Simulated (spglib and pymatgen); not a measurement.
Space group P-62m (No. 189); a = 7.4808 Å, b = 7.4808 Å, c = 4.0348 Å, α = 90.00°, β = 90.00°, γ = 120.00°

| atom | site | symmetry | x | y | z |
|---|---|---|---|---|---|
| Tm | 3f | m2m | 0.0000 | 0.5891 | 0.0000 |
| Mg | 3g | m2m | 0.7514 | 0.7514 | 0.5000 |
| Au | 2d | -6.. | 0.3333 | 0.6667 | 0.5000 |
| Au | 1a | -62m | 0.0000 | 0.0000 | 0.0000 |

In the conventional cell, repeated periodically, the Tm atom at (0.0000, 0.5891, 0.0000) of the first cell is removed; no atom relaxes.

Task: Which space group has the crystal after this change?

Result: Orthorhombic, point group mm2 (order 4, from 12), Pearson symbol oS16. Geometry alone; nothing is said of energy. Sites in one of the equivalent settings:

Space group Amm2 (No. 38); a = 4.0348 Å, b = 12.9571 Å, c = 7.4808 Å, α = β = γ = 90.00°

```
atom  site  symmetry       x       y       z
----  ----  --------  ------  ------  ------
Tm      4d       m..  0.0000  0.2054  0.2054
Mg      4e       m..  0.5000  0.3757  0.3757
Mg      2b       mm2  0.5000  0.5000  0.7486
Au      4e       m..  0.5000  0.1667  0.5000
Au      2a       mm2  0.0000  0.0000  0.0000
```

Structure: Materials Project mp-1206259, relaxed with DFT. (spglib and pymatgen; tolerance 0.01 Å.)
